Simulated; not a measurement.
This concerns the energy change from cell B to cell A (net 1 Co taken out and 1 W added, other atoms rearranged, in a slab cell with one atom a plane). Reaction: cell B + W (bcc) → cell A + Co (hcp). A negative value means that the right-hand side lies lower.

Cell A: a stack of composition Mg5Fe3Co2WO5 built on MgO (rock salt, Fm-3m) (100), with 10 atoms on that crystal's sites, 16 atoms, square cell of 3.01 Å (9.0 Å²), symmetry P4mm within 0.02 Å, 17.3 Å thick under 17 Å of vacuum, in-plane vectors held at the crystal's, which may strain the added film; planes from bottom to top: MgO × 5 | Fe | Co | W | Fe | Co | Fe, its two faces unlike (dipole correction applied); partly filled levels (a metallic host or states in the gap) with PBE; spin state with PBE: parallel moments, net moment 10.8 μB a cell, k-point mesh 16×16×1.
```
CELL_PARAMETERS angstrom
      3.00829     0.00000     0.00000
      0.00000     3.00829     0.00000
      0.00000     0.00000    34.40242
ATOMIC_POSITIONS crystal
  Mg 0.00000 0.00000 0.24353
  O  0.50000 0.50000 0.24211
  Mg 0.50000 0.50000 0.30452
  O  0.00000 0.00000 0.30478
  Mg 0.00000 0.00000 0.36654
  O  0.50000 0.50000 0.36645
  Mg 0.50000 0.50000 0.42813
  O  0.00000 0.00000 0.42851
  Mg 0.00000 0.00000 0.49151
  O  0.50000 0.50000 0.48928
  Fe 0.50000 0.50000 0.54997
  Co 0.00000 0.00000 0.58418
  W  0.50000 0.50000 0.62931
  Fe 0.00000 0.00000 0.66997
  Co 0.50000 0.50000 0.71160
  Fe 0.00000 0.00000 0.74546
```

Cell B: a stack of composition Mg5Fe3Co3O5 built on MgO (rock salt, Fm-3m) (100), with 10 atoms on that crystal's sites, 16 atoms, square cell of 3.01 Å (9.0 Å²), symmetry P4mm within 0.02 Å, 17.1 Å thick under 17 Å of vacuum, in-plane vectors held at the crystal's, which may strain the added film; planes from bottom to top: MgO × 5 | Fe | Co | Fe | Co | Fe | Co, its two faces unlike (dipole correction applied); partly filled levels (a metallic host or states in the gap) with PBE; spin state with PBE: parallel moments, net moment 13.7 μB a cell, k-point mesh 16×16×1.
```
CELL_PARAMETERS angstrom
      3.00829     0.00000     0.00000
      0.00000     3.00829     0.00000
      0.00000     0.00000    34.40242
ATOMIC_POSITIONS crystal
  Mg 0.00000 0.00000 0.24498
  O  0.50000 0.50000 0.24356
  Mg 0.50000 0.50000 0.30598
  O  0.00000 0.00000 0.30623
  Mg 0.00000 0.00000 0.36801
  O  0.50000 0.50000 0.36791
  Mg 0.50000 0.50000 0.42961
  O  0.00000 0.00000 0.42997
  Mg 0.00000 0.00000 0.49298
  O  0.50000 0.50000 0.49083
  Fe 0.50000 0.50000 0.55185
  Co 0.00000 0.00000 0.58655
  Fe 0.50000 0.50000 0.62738
  Co 0.00000 0.00000 0.66465
  Fe 0.50000 0.50000 0.70613
  Co 0.00000 0.00000 0.73922
```

Reference: Co (hcp, P6₃/mmc), 2 atoms in the cell; spin state with PBE: parallel moments, net moment 3.2 μB a cell, k-point mesh 30×30×16 on the run's own vectors. Conventional cell: a = b = 2.4934 Å, c = 4.0370 Å, α = β = 90.00°, γ = 120.00°.

Reference: W (bcc, Im-3m), 1 atom in the cell; spin state with PBE: run without spin, k-point mesh 26×26×26 on the run's own vectors. Conventional cell: a = 3.1838 Å, b = 3.1838 Å, c = 3.1838 Å, α = 90.00°, β = 90.00°, γ = 90.00°.

Computed with an electronic-structure code (plane waves, PAW), its PAW set soft_1, cutoff 420 eV. The structures are at rest with PBE, within the held lattices. Neutral cells; Fermi-Dirac smearing of at most 0.10 eV in the solids, energies taken to zero width. A dispersion term (D3(BJ), or D4 for r2SCAN) was computed beside these levels and is taken off wherever the name lacks it. Space groups of crystals are read within 0.01 Å. Nuclei at rest; no vibrational terms. Cells are local rest points, mostly with their start's symmetry. Spin-orbit coupling is left out. The d electrons get no Hubbard U. No search over spin orders was made beyond those shown. Values are for these cell sizes. Cell A has symmetry P4mm within 0.02 Å and got no random move, so less symmetric positions, which may lie lower, weren't tried. Cell B has symmetry P4mm within 0.02 Å and got no random move, so less symmetric positions, which may lie lower, weren't tried.

### Question
Give the value at the level PBE.

### Answer
0.49 eV, for cell B + W (bcc) → cell A + Co (hcp).

The program is a first-principles code.
